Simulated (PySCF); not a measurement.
Gas-phase reaction: CH₃SiH₃ + 2 CH₂ = (CH₃)₃SiH

Energies from PySCF (xtb for GFN2), thermal terms from the rigid-rotor harmonic-oscillator model, ideal gas at 1 bar. † marks an energy on the PBE0/def2-TZVP geometry and frequencies; other levels use their own. 6-31G* has spherical d functions here. Open shells (unrestricted): CH₂ (multiplicity 3); the rest are closed-shell singlets. GFN2 has no spin-polarisation term. B3LYP is the form with VWN-RPA correlation.

PBE0/def2-TZVP gives ΔH°(298 K) = -889 kJ.

What do ωB97M-V/def2-TZVP†, GFN2-xTB, B3LYP/6-31G* give?

ωB97M-V/def2-TZVP†: -912 kJ; GFN2-xTB: -1088 kJ; B3LYP/6-31G*: -880 kJ. For scale, ΔH°(298 K) is -889 kJ at this level, -912 kJ at ωB97M-V/def2-TZVP†, and runs from -1088 to -601 kJ over the 18 levels computed († marks an energy on the PBE0/def2-TZVP geometry).
